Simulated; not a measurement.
# Offsets and T(E) for GaAs/InP, part 5 of 5

Wanted: offsets, T(E) and decay with thickness for GaAs/InP. The lead is GaAs zinc blende(001) and the layer set into it InP zinc blende(001), on a common net of side 4.066 Å (+0.0 % and -3.5 % against typed lattice constants near PBE's). Layer spacings come from each crystal relaxed along the normal on that net, and the joins take bond lengths estimated from both crystals. The first steps treat the bulk crystals alone. r2SCAN has lattice constants of its own, so the true strain differs.

r2SCAN DFT, plane waves, PAW files (the session's first sound run).

So far. Step 13 (Transmission through the layer, stack GaAs 12 / InP 16 …): At the listed wavevectors the lead's channels close after -0.36 eV and open again at +0.44 eV (grid energies). At +0.64 eV, 0.2 eV over the upper of these grid energies, the mean transmission is 0.74, and at -0.56 eV it is 0.084. In the worse lead the potential repeats within 3.5 meV, which the program lets pass. Step 15 (Band offsets): The valence offset is -0.35 eV.

### 17. Relaxing the interfaces

This step: r2SCAN DFT, plane waves, PAW files.

The stack is relaxed at a fixed cell, since the spacings at the joins were only estimated. The total length stays as laid. The atoms in the middle of the lead are held.

Input file input.yaml:

```yaml
crystal:
  lattice:
    - [4.0658639918, 0.0, 0.0]
    - [0.0, 4.0658639918, 0.0]
    - [0.0, 0.0, 41.0209748014]
  atoms:
    - { symbol: Ga, position: [0.0, 0.0, 0.0] }
    - { symbol: As, position: [0.5, 0.0, 0.0340648401] }
    - { symbol: Ga, position: [0.5, 0.5, 0.0681296803] }
    - { symbol: As, position: [0.0, 0.5, 0.1021945204] }
    - { symbol: Ga, position: [0.0, 0.0, 0.1362593606] }
    - { symbol: As, position: [0.5, 0.0, 0.1703242007] }
    - { symbol: Ga, position: [0.5, 0.5, 0.2043890409] }
    - { symbol: As, position: [0.0, 0.5, 0.238453881] }
    - { symbol: Ga, position: [0.0, 0.0, 0.2725187211] }
    - { symbol: As, position: [0.5, 0.0, 0.3065835613] }
    - { symbol: Ga, position: [0.5, 0.5, 0.3406484014] }
    - { symbol: As, position: [0.0, 0.5, 0.3747132416] }
    - { symbol: In, position: [0.0, 0.0, 0.4166071614] }
    - { symbol: P, position: [0.5, 0.0, 0.4536102733] }
    - { symbol: In, position: [0.5, 0.5, 0.4906133851] }
    - { symbol: P, position: [0.0, 0.5, 0.5276164969] }
    - { symbol: In, position: [0.0, 0.0, 0.5646196087] }
    - { symbol: P, position: [0.5, 0.0, 0.6016227205] }
    - { symbol: In, position: [0.5, 0.5, 0.6386258324] }
    - { symbol: P, position: [0.0, 0.5, 0.6756289442] }
    - { symbol: In, position: [0.0, 0.0, 0.712632056] }
    - { symbol: P, position: [0.5, 0.0, 0.7496351678] }
    - { symbol: In, position: [0.5, 0.5, 0.7866382796] }
    - { symbol: P, position: [0.0, 0.5, 0.8236413915] }
    - { symbol: In, position: [0.0, 0.0, 0.8606445033] }
    - { symbol: P, position: [0.5, 0.0, 0.8976476151] }
    - { symbol: In, position: [0.5, 0.5, 0.9346507269] }
    - { symbol: P, position: [0.0, 0.5, 0.9716538387] }
kpoints:
  mp_grid: { grid: [6, 6, 1] }
scf:
  occupations: { method: fixed }
  max_iter: 120
hamiltonian:
  xc: r2scan
output:
  eigenvalues: false
  forces: true
relax:
  f_tol: 0.03
  max_steps: 40
  constraints: [{ sites: [2, 3, 4, 5, 6, 7, 8, 9] }]
```

Launch:

```sh
$ dft run input.yaml --threads 8 --pin off --max-ram 20480MiB --backend cpu --events-out ev --progress --plain --runs-dir out
```

Numbers of over 12 decimals in the logs are rounded to 6 here.

Output:

```text
settings of this run that can trade accuracy for cost: output.eigenvalues: false. Do not mix this run's numbers with those of runs without the same settings; the input reference describes each key
[...]
Crystal: 28 atoms, lattice volume = 678.128 Å³
Basis set: ecut = 500 eV, 17405 PW (Γ), exchange–correlation on 120×120×1200 points (64 copies of the dense FFT grid, shifted against one another)
Bands: 188, of which v1, the nominal top of the filled ones, is band 156 counted from 1 (155 counted from 0)
Symmetry: 4 space group operations
[...]
k-points: 16 of 36
[...]
SCF iter   1: F=—  HF=-102907.963476 eV  |F-HF|=—  |Δ(HF+E_count)|=         —  Δρ=7.24e-3  dr2=2.43e-1  dr2_τ=1.15e-1  ethr=1.77e-3  ⟨swp⟩=5.4  Hψ=10045  notcnv=0  defer=444
[...]
SCF iter   7: F=-102908.072437 eV  HF=-102908.072441 eV  |F-HF|=3.47e-6  |Δ(HF+E_count)|=   1.78e-5  Δρ=1.94e-5  dr2=5.22e-6  dr2_τ=6.52e-8  ethr=7.21e-9  ⟨swp⟩=4.1  Hψ=9192  notcnv=0
SCF 1 converged in 7 iterations: F = -102908.072437 eV  dr2 = 5.22e-6
[...]
relax step   1: F+E_penalty+E_count = -102908.07243744 eV  Δ(F+E_penalty+E_count) = +0.000e0 eV  max|allowed force component| = 7.775e-1 eV/Å  Δτ_max = 0.0000 Å  (7 SCF iters, dr2 threshold 2.25e-5 eV, accepted)
[...]
SCF iter   7: F=-102908.113056 eV  HF=-102908.113058 eV  |F-HF|=2.03e-6  |Δ(HF+E_count)|=   9.10e-6  Δρ=1.62e-5  dr2=5.04e-6  dr2_τ=6.88e-8  ethr=1.21e-8  ⟨swp⟩=4.1  Hψ=8792  notcnv=0
SCF 2 converged in 7 iterations: F = -102908.113056 eV  dr2 = 5.04e-6
relax step   2: F+E_penalty+E_count = -102908.11305584 eV  Δ(F+E_penalty+E_count) = -4.062e-2 eV  max|allowed force component| = 7.534e-1 eV/Å  Δτ_max = 0.1719 Å  (7 SCF iters, dr2 threshold 3.78e-5 eV, accepted)
SCF iter   1: F=—  HF=-102908.019733 eV  |F-HF|=—  |Δ(HF+E_count)|=         —  Δρ=1.94e-3  dr2=1.91e-2  dr2_τ=1.48e-1  ethr=4.79e-5  ⟨swp⟩=5.8  Hψ=6880  notcnv=0  defer=480
[...]
SCF iter   5: F=-102908.152413 eV  HF=-102908.152435 eV  |F-HF|=2.12e-5  |Δ(HF+E_count)|=   9.15e-5  Δρ=3.85e-5  dr2=3.27e-5  dr2_τ=2.66e-7  ethr=1.14e-8  ⟨swp⟩=4.1  Hψ=11185  notcnv=0
SCF 3 converged in 5 iterations: F = -102908.152413 eV  dr2 = 3.27e-5
relax step   3: F+E_penalty+E_count = -102908.15241343 eV  Δ(F+E_penalty+E_count) = -3.936e-2 eV  max|allowed force component| = 1.145e-1 eV/Å  Δτ_max = 0.0652 Å  (5 SCF iters, dr2 threshold 3.55e-5 eV, accepted)
SCF iter   1: F=—  HF=-102908.144039 eV  |F-HF|=—  |Δ(HF+E_count)|=         —  Δρ=5.59e-4  dr2=1.59e-3  dr2_τ=1.03e-2  ethr=6.53e-6  ⟨swp⟩=4.8  Hψ=6188  notcnv=0  defer=480
[...]
SCF iter   7: F=-102908.153483 eV  HF=-102908.153483 eV  |F-HF|=1.31e-9  |Δ(HF+E_count)|=   5.45e-8  Δρ=1.64e-6  dr2=3.31e-8  dr2_τ=1.21e-9  ethr=3.21e-11  ⟨swp⟩=3.1  Hψ=9368  notcnv=0
SCF 4 converged in 7 iterations: F = -102908.153483 eV  dr2 = 3.31e-8
relax step   4: F+E_penalty+E_count = -102908.15348347 eV  Δ(F+E_penalty+E_count) = -1.070e-3 eV  max|allowed force component| = 1.333e-2 eV/Å  Δτ_max = 0.0122 Å  (7 SCF iters, accepted)
[...]
SCF iter   2: F=-102908.153483 eV  HF=-102908.153483 eV  |F-HF|=6.69e-9  |Δ(HF+E_count)|=   1.09e-8  Δρ=1.01e-6  dr2=8.52e-9  dr2_τ=1.31e-10  ethr=1.06e-11  ⟨swp⟩=4.1  Hψ=8368  notcnv=0
SCF 5 converged in 2 iterations: F = -102908.153483 eV  dr2 = 8.52e-9
SCF converged after 2 iterations
Free energy (F): -102908.153483 eV
[...]
Internal energy: -102908.153483 eV  (E = F + TS)
E sigma→0 (E₀):  -102908.153483 eV
Fermi energy:    7.343443 eV
[...]
--- Forces (eV/Å), atoms counted from 1 ---
  atom   1  Ga     0.00000000     0.00000000    -0.00469308
  atom   2  As     0.00000000     0.00000000     0.01040194
  atom   3  Ga     0.00000000     0.00000000     0.00858865
  atom   4  As     0.00000000     0.00000000     0.00494683
  atom   5  Ga     0.00000000     0.00000000    -0.00002225
  atom   6  As     0.00000000     0.00000000    -0.00137005
  atom   7  Ga     0.00000000     0.00000000     0.00168605
  atom   8  As     0.00000000     0.00000000    -0.00412254
  atom   9  Ga     0.00000000     0.00000000     0.00274784
  atom  10  As     0.00000000     0.00000000    -0.01360521
  atom  11  Ga     0.00000000     0.00000000    -0.01208012
  atom  12  As     0.00000000     0.00000000     0.01332783
  atom  13  In     0.00000000     0.00000000     0.00003323
  atom  14  P      0.00000000     0.00000000     0.00374845
  atom  15  In     0.00000000     0.00000000     0.00167620
  atom  16  P      0.00000000     0.00000000    -0.00364962
  atom  17  In     0.00000000     0.00000000     0.00268488
  atom  18  P      0.00000000     0.00000000    -0.00361782
  atom  19  In     0.00000000     0.00000000     0.00188296
  atom  20  P      0.00000000     0.00000000    -0.00352396
  atom  21  In     0.00000000     0.00000000     0.00166326
  atom  22  P      0.00000000     0.00000000    -0.00371216
  atom  23  In     0.00000000     0.00000000     0.00189794
  atom  24  P      0.00000000     0.00000000    -0.00378954
  atom  25  In     0.00000000     0.00000000     0.00136617
  atom  26  P      0.00000000     0.00000000    -0.00258861
  atom  27  In     0.00000000     0.00000000    -0.00090710
  atom  28  P      0.00000000     0.00000000     0.00101336
  max |Σ_I F_I| component: 1.65e-5 eV/Å
--- Relaxed structure (4 steps of the walk, 4 accepted, 0 SCFs on fresh bases) ---
  F+E_penalty+E_count = -102908.15348347 eV   max|allowed force component| = 1.333e-2 eV/Å
  atoms:
    - { symbol: Ga, position: [0.0, 0.0, 0.000170869] }
    - { symbol: As, position: [0.5, 0.0, 0.034166] }
    - { symbol: Ga, position: [0.5, 0.5, 0.0681296803] }
    - { symbol: As, position: [0.0, 0.5, 0.102195] }
    - { symbol: Ga, position: [0.0, 0.0, 0.1362593606] }
    - { symbol: As, position: [0.5, 0.0, 0.1703242007] }
    - { symbol: Ga, position: [0.5, 0.5, 0.204389] }
    - { symbol: As, position: [0.0, 0.5, 0.238454] }
    - { symbol: Ga, position: [0.0, 0.0, 0.272519] }
    - { symbol: As, position: [0.5, 0.0, 0.306584] }
    - { symbol: Ga, position: [0.5, 0.5, 0.340675] }
    - { symbol: As, position: [0.0, 0.5, 0.374311] }
    - { symbol: In, position: [0.0, 0.0, 0.414021] }
    - { symbol: P, position: [0.5, 0.0, 0.450973] }
    - { symbol: In, position: [0.5, 0.5, 0.488001] }
    - { symbol: P, position: [0.0, 0.5, 0.524986] }
    - { symbol: In, position: [0.0, 0.0, 0.561961] }
    - { symbol: P, position: [0.5, 0.0, 0.598943] }
    - { symbol: In, position: [0.5, 0.5, 0.635913] }
    - { symbol: P, position: [0.0, 0.5, 0.672890] }
    - { symbol: In, position: [0.0, 0.0, 0.709855] }
    - { symbol: P, position: [0.5, 0.0, 0.746826] }
    - { symbol: In, position: [0.5, 0.5, 0.783784] }
    - { symbol: P, position: [0.0, 0.5, 0.820752] }
    - { symbol: In, position: [0.0, 0.0, 0.857703] }
    - { symbol: P, position: [0.5, 0.0, 0.894662] }
    - { symbol: In, position: [0.5, 0.5, 0.931575] }
    - { symbol: P, position: [0.0, 0.5, 0.968833] }
[...]
```

Run time: 3.9 min. Hardware: 8 threads of Intel Xeon at 2.70GHz, shared host; peak memory 6.6 GiB.

Step by step:

| step | energy less that of the first step (eV) | largest force component (eV/Å) |
| --- | --- | --- |
| 1 | 0.0000 | 0.7775 |
| 2 | -0.0406 | 0.7534 |
| 3 | -0.0800 | 0.1145 |
| 4 | -0.0810 | 0.0133 |

Forces are held to the 4 operations that the run works with; a distortion that breaks them can't arise in this run.

The atoms that moved most (Å):

| atom | dx | dy | dz | length |
| --- | --- | --- | --- | --- |
| In27 | 0.000 | 0.000 | -0.126 | 0.126 |
| P26 | 0.000 | 0.000 | -0.122 | 0.122 |
| In25 | 0.000 | 0.000 | -0.121 | 0.121 |
| P24 | 0.000 | 0.000 | -0.119 | 0.119 |
| In23 | 0.000 | 0.000 | -0.117 | 0.117 |
| P28 | 0.000 | 0.000 | -0.116 | 0.116 |
| P22 | 0.000 | 0.000 | -0.115 | 0.115 |
| In21 | 0.000 | 0.000 | -0.114 | 0.114 |

This step gave:

```yaml
free_energy: -102908.1535 eV
fermi_energy: 7.343 eV
```

The largest force component on a free atom ends at 0.013 eV/Å.

### 18. T(E) with relaxed joins, stack GaAs 12 / InP 16, barrier thickness 23.93 Å

This step: r2SCAN DFT, plane waves, PAW files; ballistic transmission by layer matching, the first crystal as both leads.

T(E) again on the relaxed positions.

Input file input.yaml:

```yaml
crystal:
  lattice:
    - [4.0658639918, 0.0, 0.0]
    - [0.0, 4.0658639918, 0.0]
    - [0.0, 0.0, 41.0209748014]
  atoms:
    - { symbol: Ga, position: [0.0, 0.0, 0.0001708692] }
    - { symbol: As, position: [0.5, 0.0, 0.0341656712] }
    - { symbol: Ga, position: [0.5, 0.5, 0.0681296803] }
    - { symbol: As, position: [0.0, 0.5, 0.1021945204] }
    - { symbol: Ga, position: [0.0, 0.0, 0.1362593606] }
    - { symbol: As, position: [0.5, 0.0, 0.1703242007] }
    - { symbol: Ga, position: [0.5, 0.5, 0.2043890409] }
    - { symbol: As, position: [0.0, 0.5, 0.238453881] }
    - { symbol: Ga, position: [0.0, 0.0, 0.2725187211] }
    - { symbol: As, position: [0.5, 0.0, 0.3065835613] }
    - { symbol: Ga, position: [0.5, 0.5, 0.340675493] }
    - { symbol: As, position: [0.0, 0.5, 0.3743107223] }
    - { symbol: In, position: [0.0, 0.0, 0.4140206526] }
    - { symbol: P, position: [0.5, 0.0, 0.4509734757] }
    - { symbol: In, position: [0.5, 0.5, 0.488001363] }
    - { symbol: P, position: [0.0, 0.5, 0.5249855617] }
    - { symbol: In, position: [0.0, 0.0, 0.5619612803] }
    - { symbol: P, position: [0.5, 0.0, 0.598943269] }
    - { symbol: In, position: [0.5, 0.5, 0.6359134396] }
    - { symbol: P, position: [0.0, 0.5, 0.672889923] }
    - { symbol: In, position: [0.0, 0.0, 0.709854539] }
    - { symbol: P, position: [0.5, 0.0, 0.7468261212] }
    - { symbol: In, position: [0.5, 0.5, 0.7837840366] }
    - { symbol: P, position: [0.0, 0.5, 0.8207522362] }
    - { symbol: In, position: [0.0, 0.0, 0.8577033675] }
    - { symbol: P, position: [0.5, 0.0, 0.8946623146] }
    - { symbol: In, position: [0.5, 0.5, 0.9315749594] }
    - { symbol: P, position: [0.0, 0.5, 0.9688333651] }
kpoints:
  mp_grid: { grid: [6, 6, 1] }
scf:
  occupations: { method: fermi_dirac, width: 0.02585 }
  max_iter: 120
hamiltonian:
  xc: r2scan
output:
  eigenvalues: true
  transmission:
    leads: [[5, 7]]
    kpoints: [[0.0, 0.0]]
    e_range: [-1.86, 2.34]
    de: 0.05
  write_potential: true
  write_density: true
  volumetric_format: npy
checkpoint:
  write: relaxed.run
  compress: false
  write_wavefunctions: false
```

Output:

```text
[...]
Crystal: 28 atoms, lattice volume = 678.128 Å³
Basis set: ecut = 500 eV, 17405 PW (Γ), exchange–correlation on 120×120×1200 points (64 copies of the dense FFT grid, shifted against one another)
Bands: 188, of which v1, the nominal top of the filled ones, is band 156 counted from 1 (155 counted from 0)
Symmetry: 4 space group operations
[...]
k-points: 16 of 36
[...]
SCF iter   1: F=—  HF=-102908.043486 eV  |F-HF|=—  |Δ(HF+E_count)|=         —  Δρ=7.26e-3  dr2=2.20e-1  dr2_τ=1.16e-1  ethr=1.77e-3  ⟨swp⟩=7.5  Hψ=12980  notcnv=0  defer=20
[...]
SCF iter  10: F=-102908.153483 eV  HF=-102908.153483 eV  |F-HF|=1.57e-8  |Δ(HF+E_count)|=   1.73e-8  Δρ=9.04e-7  dr2=2.40e-8  dr2_τ=1.36e-10  ethr=3.21e-11  ⟨swp⟩=2.0  Hψ=6841  notcnv=0
SCF 1 converged in 10 iterations: F = -102908.153483 eV  dr2 = 2.40e-8
[...]
transmission: 20 of 56 steps passed
transmission: 36 of 56 steps passed
transmission: 52 of 56 steps passed
transmission: 56 of 56 steps passed
SCF converged after 10 iterations
Free energy (F): -102908.153483 eV
[...]
Internal energy: -102908.153483 eV  (E = F + TS)
E sigma→0 (E₀):  -102908.153483 eV
Fermi energy:    7.773828 eV
[...]
--- Band table (eV; the first three rows and the last of 16) ---
  k-point 0: bands = [... 152 lower, 7.0258, 7.1362, 7.2485, 7.3435, 8.2017, 8.8631, 8.9541, 8.9772, ... 28 higher]
  k-point 1: bands = [... 152 lower, 6.9297, 6.9563, 6.9590, 7.1375, 9.1979, 9.2656, 9.3115, 9.4148, ... 28 higher]
  k-point 2: bands = [... 152 lower, 6.4962, 6.6523, 6.6991, 6.7745, 8.9622, 8.9964, 9.1617, 9.1883, ... 28 higher]
  k-point 15: bands = [... 152 lower, 4.6375, 4.6556, 4.6578, 4.6636, 9.0342, 9.0497, 9.3570, 9.3856, ... 28 higher]
--- Transmission ---
  basis      : 177 plane waves across, 56 finite elements along
  points     : 1, as listed
[...]
channels       : 0.000000e0 a spin
[...]
slowest decay  : 0.0436 /Å at (0.0000, 0.0000)
  junction   : crystal 0 to crystal 0, 9.08 to 47.31 Å
    transmission   : 0.000000e0 a spin
[...]
```

Wall time 1.8 min (8 threads); peak memory 7 GiB; 12 min of CPU time.

This step gave:

* Fermi energy: 7.774 eV
* potential step in the lower lead: 2.6 meV

One spin. Table of transmission, mean over the listed wavevectors by energy, zero at the Fermi level:

energy (eV), transmission, mean over the listed wavevectors and a bar:
```
    -1.86       2.41 ########################
    -1.76       2.27 #######################
    -1.61       2.79 ############################
    -1.56       2.97 ##############################
    -1.51       2.89 #############################
    -1.41       2.43 #########################
    -1.31       2.24 #######################
    -1.16       2.58 ##########################
    -1.11       2.72 ###########################
    -1.06       2.46 #########################
    -0.96       1.63 ################
    -0.86       1.35 ##############
    -0.76       2.00 ####################
    -0.71       1.65 #################
    -0.61       0.34 ###
    -0.51       0.11 #
    -0.36       0.01 
    -0.26       0.00 
    -0.16       0.00 
    -0.06       0.00 
    -0.01       0.00 
     0.09       0.00 
     0.19       0.00 
     0.29       0.00 
     0.39       0.18 ##
     0.54       0.67 #######
     0.64       0.73 #######
     0.74       0.81 ########
     0.84       0.89 #########
     0.99       0.97 ##########
     1.09       0.89 #########
     1.19       0.84 ########
     1.34       0.80 ########
     1.44       0.90 #########
     1.54       0.93 #########
     1.64       1.26 #############
     1.74       1.89 ###################
     1.79       1.70 #################
     1.89       1.29 #############
     1.99       1.25 #############
     2.09       1.46 ###############
     2.14       1.59 ################
     2.24       1.06 ###########
     2.34       0.17 ##
```

At the listed wavevectors the lead's channels close after -0.36 eV and open again at +0.39 eV (grid energies). At +0.59 eV, 0.2 eV over the upper of these grid energies, the mean transmission is 0.70, and at -0.56 eV it is 0.19. In the worse lead the potential repeats within 2.6 meV, which the program lets pass.

### 19. Band offsets on the relaxed joins

This step: Band offsets by the line-up of averaged potentials, r2SCAN DFT, plane waves, PAW files.

The spacings at the joins set the interface dipole, so the alignment is repeated on the relaxed stack.

Input file align.yaml:

```yaml
offset:
  left: { bulk: { run: GaAs.run }, window: [5.051, 10.641], period: 2.7947 }
  right: { bulk: { run: InP.run }, window: [25.261, 31.332], period: 3.0358 }
  interface: { run: relaxed.run, axis: 3 }
```

Launch:

```sh
$ dft align-bands align.yaml -- --threads 8 --pin off
```

Output:

```text
valence offset -0.263 eV, conduction offset +0.081 eV (right less left)
[...]
line-up -2.2472 eV
```

The job ended after 0.15 s (8 threads).

This step gave:

```
valence-band offset                            : -0.2632 eV
conduction-band offset                         : 0.08078 eV
line-up of the mean potentials                 : -2.247 eV
climb of the potential across the left window  : 0.003881 eV
climb of the potential across the right window : -4.43e-4 eV
```

The valence offset is -0.26 eV. Inside the windows the averaged potential varies by 0.0039 eV at most, within the program's limit of 0.03 eV. By hand: the valence edge lies +1.629 eV from the mean potential in the first crystal and +3.613 eV in the second, and the means differ by -2.247 eV across the join, so the offset is (+3.613) − (+1.629) + (-2.247) = -0.263 eV.

### 20. Summary of results

| Item | Value |
| --- | --- |
| valence-band offset (barrier less lead) | -0.351 eV |
| conduction-band offset (barrier less lead) | -0.00667 eV |
| valence-band offset, relaxed joins | -0.263 eV |
| conduction-band offset, relaxed joins | 0.0808 eV |

What this shows: On joins as laid the valence offset is -0.35 eV and the conduction offset -0.01 eV. One of the offsets is close to zero. The offsets join the lowest edges, whatever their valley, so carriers of one wavevector can meet a higher barrier. On relaxed joins the offsets are -0.26 and +0.08 eV, which changes the type of alignment. r2SCAN still narrows gaps, if less than LDA and GGA do, and that error enters the offsets. The transmission is the mean over the listed wavevectors alone, without spin-orbit coupling.

[Logs are printed without paths, hosts, clocks, repeated set-up lines and the standing remarks that a program may print on its own settings, such as how far it seeks lower states.]

[Hosts, paths, dates, database ids (printed as entryN), source tags and the programs' standing remarks are cut or masked in the printed files.]
